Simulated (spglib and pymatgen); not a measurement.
# BaSrBi3: a form to analyse

```
CELL_PARAMETERS angstrom
     15.74092     0.00000     0.00000
      0.00000     7.01214     0.00000
      0.00000     0.00000     6.84804
ATOMIC_POSITIONS crystal
  Ba 0.75000 0.50000 0.54873
  Ba 0.25000 0.50000 0.45127
  Ba 0.75000 0.00000 0.95127
  Ba 0.25000 0.00000 0.04873
  Sr 0.00071 0.75000 0.75000
  Sr 0.99929 0.25000 0.25000
  Sr 0.49929 0.25000 0.75000
  Sr 0.50071 0.75000 0.25000
  Bi 0.56396 0.75000 0.75000
  Bi 0.43604 0.25000 0.25000
  Bi 0.93604 0.25000 0.75000
  Bi 0.06396 0.75000 0.25000
  Bi 0.84774 0.55213 0.06599
  Bi 0.15226 0.44787 0.93401
  Bi 0.65226 0.44787 0.06599
  Bi 0.34774 0.55213 0.93401
  Bi 0.84774 0.94787 0.43401
  Bi 0.15226 0.05213 0.56599
  Bi 0.65226 0.05213 0.43401
  Bi 0.34774 0.94787 0.56599
```

Task: Give the reciprocal lattice vectors (with 2π) and the volume of the Brillouin zone.

Result: rows in 1/Å:
```
0.3992  0.0000  0.0000
0.0000  0.8960  0.0000
0.0000  0.0000  0.9175
```

Zone volume 0.3282 Å⁻³.

Task: How many irreducible k-points remain of a Γ-centred 3×6×7 mesh, with time reversal?

Result: 32 of 126.

Structure: Materials Project mp-1214332, relaxed with DFT. (spglib and pymatgen; tolerance 0.01 Å.)
